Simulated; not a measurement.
This concerns the energy of the reaction as written. Reaction: 1/2 cell B + 1/4 O2 (gas) → cell A. A negative value means that the right-hand side lies lower.

Cell A: a slab of TaN (rock salt, Fm-3m) cut along (100), 21 atoms, square cell of 4.42 Å (19.5 Å²), symmetry Cmm2 within 0.02 Å, 10.6 Å thick under 16 Å of vacuum, in-plane vectors held at the crystal's; planes from bottom to top: Ta2N2 × 5 | O, its two faces unlike (dipole correction applied); added, foreign or displaced atoms, above the top plane: O bound to 2 Ta at 2.00 Å; partly filled levels (a metallic host or states in the gap) with PBE; spin state with PBE: run without spin, k-point mesh 7×7×1.
```xyz
21
Lattice="4.4172 0.0000 0.0000 0.0000 4.4172 0.0000 0.0000 0.0000 26.3144" Properties=species:S:1:pos:R:3 pbc="T T T"
N     -0.0268     2.2355     7.7628
Ta    -0.0098     0.0259     8.1528
Ta     2.1827     2.2184     8.1528
N      2.1999     0.0087     7.7632
Ta     0.0711     2.1376    10.1240
N     -0.1135    -0.0785    10.2626
Ta     2.1023     0.1063    10.1251
N      2.2871     2.3222    10.2626
N      0.0298     2.1788    12.3005
Ta    -0.0601    -0.0247    12.5323
Ta     2.2334     2.2687    12.5323
N      2.1434     0.0652    12.3022
Ta    -0.1402     2.3489    14.5612
N      0.0935     0.1287    14.7795
Ta     2.3136    -0.1050    14.5642
N      2.0800     2.1151    14.7795
N     -0.1658     2.3744    16.7180
Ta     0.1059     0.1397    16.9410
Ta     2.0689     2.1027    16.9410
N      2.3408    -0.1322    16.7211
O      1.0863     1.1223    18.3803
```

Cell B: a slab of TaN (rock salt, Fm-3m) cut along (100), 41 atoms, square cell of 6.25 Å (39.0 Å²), symmetry Pmm2 within 0.02 Å, 10.6 Å thick under 16 Å of vacuum, in-plane vectors held at the crystal's; planes from bottom to top: Ta4N4 × 5 | O, its two faces unlike (dipole correction applied); added, foreign or displaced atoms, above the top plane: O bound to 2 Ta at 2.02 Å; partly filled levels (a metallic host or states in the gap) with PBE; spin state with PBE: run without spin, k-point mesh 4×4×1.
```
CELL_PARAMETERS angstrom
      6.24692     0.00000     0.00000
      0.00000     6.24692     0.00000
      0.00000     0.00000    26.31439
ATOMIC_POSITIONS crystal
  Ta 0.99797 0.00688 0.31016
  Ta 0.99797 0.49312 0.31016
  N  0.24634 0.25000 0.29331
  N  0.24718 0.75000 0.30211
  Ta 0.49774 0.01332 0.31008
  Ta 0.49774 0.48668 0.31008
  N  0.74940 0.25000 0.29341
  N  0.74874 0.75000 0.30219
  N  0.99804 0.02545 0.38829
  Ta 0.26901 0.25000 0.38447
  N  0.99804 0.47455 0.38829
  Ta 0.22450 0.75000 0.38860
  N  0.49806 0.97337 0.39020
  Ta 0.72698 0.25000 0.38456
  N  0.49806 0.52663 0.39020
  Ta 0.77155 0.75000 0.38861
  Ta 0.99799 0.97994 0.47131
  Ta 0.99799 0.52006 0.47131
  N  0.22946 0.25000 0.46634
  N  0.26603 0.75000 0.47499
  Ta 0.49787 0.01736 0.47390
  Ta 0.49787 0.48264 0.47390
  N  0.76647 0.25000 0.46643
  N  0.72990 0.75000 0.47501
  N  0.99800 0.01940 0.55295
  Ta 0.26793 0.25000 0.54978
  N  0.99800 0.48060 0.55295
  Ta 0.24025 0.75000 0.56019
  N  0.49800 0.98606 0.56192
  Ta 0.72798 0.25000 0.54986
  N  0.49800 0.51394 0.56192
  Ta 0.75584 0.75000 0.56017
  Ta 0.99799 0.98148 0.63203
  Ta 0.99799 0.51852 0.63203
  N  0.22488 0.25000 0.63026
  N  0.25965 0.75000 0.65111
  Ta 0.49794 0.01782 0.64442
  Ta 0.49794 0.48218 0.64442
  N  0.77120 0.25000 0.63032
  N  0.73631 0.75000 0.65109
  O  0.49787 0.25000 0.69784
```

Reference: an isolated O2 molecule (triplet) in a box of 11 × 11 × 13 Å.

Computed with an electronic-structure code (plane waves, PAW), the program's default PAW set, cutoff 420 eV, 500 eV for r2SCAN. The structures are at rest with PBE, within the held lattices; other levels are single points on them. Neutral cells; Fermi-Dirac smearing of at most 0.05 eV in the solids, energies taken to zero width. The lattices are those relaxed with PBE, so at other levels the solids can be strained, which adds to the spread. Larger cells are relaxed from a start prepared with the learned potential CHGNet, on a coarser mesh till forces fall under 0.03 eV/Å, which some starts already meet. A dispersion term (D3(BJ), or D4 for r2SCAN) was computed beside these levels and is taken off wherever the name lacks it. Nuclei at rest; no vibrational terms. Cells are local rest points, mostly with their start's symmetry. The runs are scalar-relativistic, without spin-orbit coupling. No correction for cell size. The cells' k-point meshes differ in density, so the last digit is unsettled. Cell A has symmetry Cmm2 within 0.02 Å and got no random move, so less symmetric positions, which may lie lower, weren't tried. Cell B has symmetry Pmm2 within 0.02 Å and got no random move, so less symmetric positions, which may lie lower, weren't tried.

**Question.** Estimate the value that PBE returns for this input.

**Answer.** -1.46 eV, for 1/2 cell B + 1/4 O2 (gas) → cell A.

**Question.** How does the value move with the functional?

**Answer.** 
```json
[
 {"Method": "r2SCAN", "value (eV)": "-1.59", "less PBE": "-0.13"}
]
```

The levels shown span 0.13 eV, from r2SCAN (-1.59) to PBE (-1.46).

The program is a first-principles code.
